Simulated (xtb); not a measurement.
C2HF4 (SMILES F[C](F)C(F)F), doublet, from a rough starting geometry; GFN2-xTB (xtb).

xtb was given this input:
```
$ xtb mol.xyz --gfn 2 --uhf 1 --opt vtight --json

# file mol.xyz
7

F      1.43810843    -1.19581609    -0.35626096
C      0.87169223    -0.03293874    -0.14549043
F      1.62375540     0.63355775     0.74776529
C     -0.61164193     0.09293243    -0.10755799
F     -1.09772387    -0.07645338     1.14192096
F     -1.02431756     1.23296044    -0.49748635
H     -0.97459870    -0.70930991    -0.76759684
```

Output, abridged:

```
   ID    Z sym.   atoms
    1    9 F      1, 3, 5, 6
    2    6 C      2, 4
    3    1 H      7

           -------------------------------------------------
          |                Calculation Setup                |
           -------------------------------------------------

           -------------------------------------------------
          |                 G F N 2 - x T B                 |
           -------------------------------------------------

          ...................................................
          :                      SETUP                      :
          :.................................................:
          :  # basis functions                  25          :
          :  # atomic orbitals                  25          :
          :  # shells                           13          :
          :  # electrons                        37          :
          :  max. iterations                   250          :
          :  Hamiltonian                  GFN2-xTB          :
          :  restarted?                      false          :
          :  GBSA solvation                  false          :
          :  PC potential                    false          :
          :  electronic temp.          300.0000000     K    :
          :  accuracy                    1.0000000          :
          :  -> integral cutoff          0.2500000E+02      :
          :  -> integral neglect         0.1000000E-07      :
          :  -> SCF convergence          0.1000000E-05 Eh   :
          :  -> wf. convergence          0.1000000E-03 e    :
          :  Broyden damping             0.4000000          :
          :  net charge                          0          :
          :  unpaired electrons                  1          :
          ...................................................

 iter      E             dE          RMSdq      gap      omega  full diag
   1    -23.6838941 -0.236839E+02  0.478E+00   10.76       0.0  T
   2    -23.7065179 -0.226238E-01  0.248E+00   10.73       1.0  T
   3    -23.7073083 -0.790367E-03  0.108E+00   10.77       1.0  T
   4    -23.7077182 -0.409896E-03  0.129E-01   10.78       1.0  T
   5    -23.7077273 -0.906841E-05  0.501E-02   10.77       1.0  T
   6    -23.7077291 -0.179123E-05  0.173E-02   10.77       2.2  T
   7    -23.7077292 -0.153577E-06  0.302E-03   10.77      12.5  T
   8    -23.7077293 -0.325351E-07  0.968E-04   10.77      39.1  T
   9    -23.7077293 -0.186571E-08  0.306E-04   10.77     123.3  T

   *** convergence criteria satisfied after 9 iterations ***

         :::::::::::::::::::::::::::::::::::::::::::::::::::::
         ::                     SUMMARY                     ::
         :::::::::::::::::::::::::::::::::::::::::::::::::::::
         :: total energy             -23.622335747244 Eh    ::
         :: gradient norm              0.089866548696 Eh/a0 ::
         :: HOMO-LUMO gap             10.770682958817 eV    ::
         ::.................................................::
         :: SCC energy               -23.707728805367 Eh    ::
         :: -> isotropic ES            0.039774897626 Eh    ::
         :: -> anisotropic ES          0.004414525287 Eh    ::
         :: -> anisotropic XC         -0.022815297926 Eh    ::
         :: -> dispersion             -0.002773779682 Eh    ::
         :: repulsion energy           0.085393058123 Eh    ::
         :: add. restraining           0.000000000000 Eh    ::
         :: total charge              -0.000000000000 e     ::
         :::::::::::::::::::::::::::::::::::::::::::::::::::::

      -----------------------------------------------------------
     |                   =====================                   |
     |                        A N C O P T                        |
     |                   =====================                   |
     |               Approximate Normal Coordinate               |
     |                Rational Function Optimizer                |
[...]
 * total energy  :   -23.6280946 Eh     change       -0.1040353E-04 Eh
 * total energy  :   -23.6281025 Eh     change       -0.7939212E-05 Eh
 * total energy  :   -23.6281095 Eh     change       -0.6947678E-05 Eh
 * total energy  :   -23.6281170 Eh     change       -0.7499585E-05 Eh
 * total energy  :   -23.6281214 Eh     change       -0.4403559E-05 Eh
 * total energy  :   -23.6281242 Eh     change       -0.2786837E-05 Eh
 * total energy  :   -23.6281257 Eh     change       -0.1516260E-05 Eh
 * total energy  :   -23.6281265 Eh     change       -0.8117684E-06 Eh
 * total energy  :   -23.6281269 Eh     change       -0.4426264E-06 Eh
 * total energy  :   -23.6281272 Eh     change       -0.2288315E-06 Eh
 * total energy  :   -23.6281273 Eh     change       -0.1123562E-06 Eh
 * total energy  :   -23.6281273 Eh     change       -0.5663335E-07 Eh
   *** GEOMETRY OPTIMIZATION CONVERGED AFTER 17 ITERATIONS ***
         :: total energy             -23.628127333818 Eh    ::
[...]
       ...           ...                  ...                  ...
         7        2.0000           -0.6483899             -17.6436
         8        2.0000           -0.6399365             -17.4136
         9        2.0000           -0.6327544             -17.2181
        10        2.0000           -0.6197785             -16.8650
        11        2.0000           -0.6094197             -16.5832
        12        2.0000           -0.5770134             -15.7013
        13        2.0000           -0.5720490             -15.5662
        14        2.0000           -0.5643582             -15.3570
        15        2.0000           -0.5524893             -15.0340
        16        2.0000           -0.5427783             -14.7697
        17        2.0000           -0.5387417             -14.6599
        18        2.0000           -0.5102688             -13.8851
        19        1.0000           -0.4056425             -11.0381 (HOMO)
        20                         -0.0269874              -0.7344 (LUMO)
        21                         -0.0067108              -0.1826
        22                          0.0303246               0.8252
        23                          0.0841427               2.2896
        24                          0.1661811               4.5220
        25                          0.1920027               5.2247
      -------------------------------------------------------------
                  HL-Gap            0.3786551 Eh           10.3037 eV
             Fermi-level           -0.3371353 Eh           -9.1739 eV

     #   Z          covCN         q      C6AA      α(0)
     1   9 F        0.786    -0.141    10.646     3.854
     2   6 C        2.548     0.246    22.946     7.829
     3   9 F        0.786    -0.115    10.392     3.808
     4   6 C        3.468     0.297    17.832     6.341
     5   9 F        0.787    -0.192    11.157     3.946
     6   9 F        0.788    -0.196    11.190     3.952
     7   1 H        0.923     0.101     1.773     2.082

 Mol. C6AA /au·bohr⁶  :        544.030319
 Mol. C8AA /au·bohr⁸  :      11386.585583
 Mol. α(0) /au        :         31.811418

Wiberg/Mayer (AO) data.
largest (>0.10) Wiberg bond orders for each atom

 ---------------------------------------------------------------------------
     #   Z sym  total        # sym  WBO       # sym  WBO       # sym  WBO
 ---------------------------------------------------------------------------
     1   9 F    1.210 --     2 C    1.096
     2   6 C    3.291 --     3 F    1.126     1 F    1.096     4 C    0.988
     3   9 F    1.244 --     2 C    1.126
     4   6 C    3.875 --     2 C    0.988     6 F    0.960     5 F    0.945
                             7 H    0.939
     5   9 F    1.076 --     4 C    0.945
     6   9 F    1.065 --     4 C    0.960
     7   1 H    0.990 --     4 C    0.939
 ---------------------------------------------------------------------------

Topologies differ in total number of bonds
Writing topology from bond orders to xtbtopo.mol

molecular dipole:
                 x           y           z       tot (Debye)
 q only:       -0.066      -0.374      -0.523
   full:       -0.075      -0.517      -0.559       1.944
molecular quadrupole (traceless):
                xx          xy          yy          xz          yz          zz
 q only:       -0.690       2.326       0.005       0.720       0.393       0.686
  q+dip:        0.027       3.478      -0.496       1.185       0.633       0.469
   full:       -0.459       3.250      -0.294       0.983       0.377       0.753

optimized geometry written to: xtbopt.xyz

           -------------------------------------------------
          | TOTAL ENERGY              -23.628127333818 Eh   |
          | GRADIENT NORM               0.000025108869 Eh/α |
          | HOMO-LUMO GAP              10.303729677259 eV   |
           -------------------------------------------------

normal termination of xtb
```
